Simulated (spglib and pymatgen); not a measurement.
## Ba₆Hf₅S₁₆ structure problem

Space group I4/mmm (No. 139); a = b = 5.005 Å, c = 55.770 Å, α = β = γ = 90.00°

```csv
atom,site,symmetry,x,y,z
Ba,4e,4mm,0.0000,0.0000,0.2821
Ba,4e,4mm,0.0000,0.0000,0.3672
Ba,4e,4mm,0.0000,0.0000,0.4555
Hf,4e,4mm,0.0000,0.0000,0.0904
Hf,2a,4/mmm,0.0000,0.0000,0.0000
Hf,4e,4mm,0.0000,0.0000,0.1814
S,4e,4mm,0.0000,0.0000,0.2259
S,4e,4mm,0.0000,0.0000,0.0450
S,8g,2mm.,0.0000,0.5000,0.1789
S,8g,2mm.,0.0000,0.5000,0.0899
S,4e,4mm,0.0000,0.0000,0.1350
S,4c,mmm.,0.0000,0.5000,0.0000
```

List the spots of the zero-order Laue zone for the beam along [211].

one of each Friedel pair, out to 0.58 1/Å (kinematic intensities, thin crystal, no double diffraction; above 0.5 % of the strongest):

```csv
hkl,g (1/Å),d (Å),I (%)
0 1 -1,0.201,4.985,100
0 2 -2,0.401,2.493,16
2 0 -4,0.406,2.463,26
2 -1 -3,0.450,2.222,4.2
2 -2 -2,0.566,1.766,8.7
2 2 -6,0.575,1.738,23
```

Structure: Materials Project mp-554688, relaxed with DFT. By spglib and pymatgen, symprec 0.01 Å.
